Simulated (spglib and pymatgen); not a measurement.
LaSnRh: a form to analyse

Given:

```cif
data_La3Rh3Sn3
_chemical_formula_sum 'La3 Sn3 Rh3'
_space_group_name_H-M_alt 'P 1'
_space_group_IT_number 1
_cell_length_a 7.50963
_cell_length_b 7.50963
_cell_length_c 4.24698
_cell_angle_alpha 90.000
_cell_angle_beta 90.000
_cell_angle_gamma 120.000
loop_
_space_group_symop_operation_xyz
  'x, y, z'
loop_
_atom_site_label
_atom_site_type_symbol
_atom_site_fract_x
_atom_site_fract_y
_atom_site_fract_z
_atom_site_occupancy
La1 La 0.00000 0.58383 0.00000 1
La2 La 0.58383 0.00000 0.00000 1
La3 La 0.41617 0.41617 0.00000 1
Sn1 Sn 0.75473 0.75473 0.50000 1
Sn2 Sn 0.00000 0.24527 0.50000 1
Sn3 Sn 0.24527 0.00000 0.50000 1
Rh1 Rh 0.33333 0.66667 0.50000 1
Rh2 Rh 0.66667 0.33333 0.50000 1
Rh3 Rh 0.00000 0.00000 0.00000 1
```

### Question
What is the symmetry of this crystal? Give space group, standard cell and sites.

### Answer
Hexagonal, point group -6m2, Pearson symbol hP9; the primitive cell holds 9 atoms. Sites, in one of the equivalent choices of origin:

Space group P-62m (No. 189); a = b = 7.510 Å, c = 4.247 Å, α = β = 90.00°, γ = 120.00°

```json
[
 {"atom": "La", "site": "3f", "symmetry": "m2m", "x": "0.0000", "y": "0.5838", "z": "0.0000"},
 {"atom": "Sn", "site": "3g", "symmetry": "m2m", "x": "0.7547", "y": "0.7547", "z": "0.5000"},
 {"atom": "Rh", "site": "2d", "symmetry": "-6..", "x": "0.3333", "y": "0.6667", "z": "0.5000"},
 {"atom": "Rh", "site": "1a", "symmetry": "-62m", "x": "0.0000", "y": "0.0000", "z": "0.0000"}
]
```

Structure: Materials Project mp-12378, relaxed with DFT. Analysis: spglib and pymatgen, 0.01 Å.
